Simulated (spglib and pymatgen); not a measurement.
**Zn₂InCuS₄ in I-42m**

```cif
data_Cu2In2S8Zn4
_chemical_formula_sum 'Zn4 In2 Cu2 S8'
_space_group_name_H-M_alt 'I-42m'
_space_group_IT_number 121
_space_group_name_Hall 'I -4 2'
_cell_length_a 5.50919
_cell_length_b 5.50919
_cell_length_c 11.02695
_cell_angle_alpha 90.000
_cell_angle_beta 90.000
_cell_angle_gamma 90.000
loop_
_atom_site_label
_atom_site_type_symbol
_atom_site_symmetry_multiplicity
_atom_site_Wyckoff_symbol
_atom_site_fract_x
_atom_site_fract_y
_atom_site_fract_z
_atom_site_occupancy
Zn1 Zn 4 d 0.00000 0.50000 0.25000 1
In1 In 2 b 0.00000 0.00000 0.50000 1
Cu1 Cu 2 a 0.00000 0.00000 0.00000 1
S1 S 8 i 0.23579 0.23579 0.12859 1
```

Task: Decompose the zone-centre vibrations into irreducible representations and say which are IR or Raman active.

Result: Point group -42m, 8 atoms in the primitive cell, 24 modes. Γ = 2A1 + A2 + 2B1 + 5B2 + 7E. Acoustic: B2 + E. IR active: 4B2 + 6E. Raman active: 2A1 + 2B1 + 4B2 + 6E. Silent: A2. (Labels as in phonopy's character tables, standard setting.)

Coordinates from mp-1215696 of the Materials Project (computed, not measured). Worked out with spglib and pymatgen to 0.01 Å.
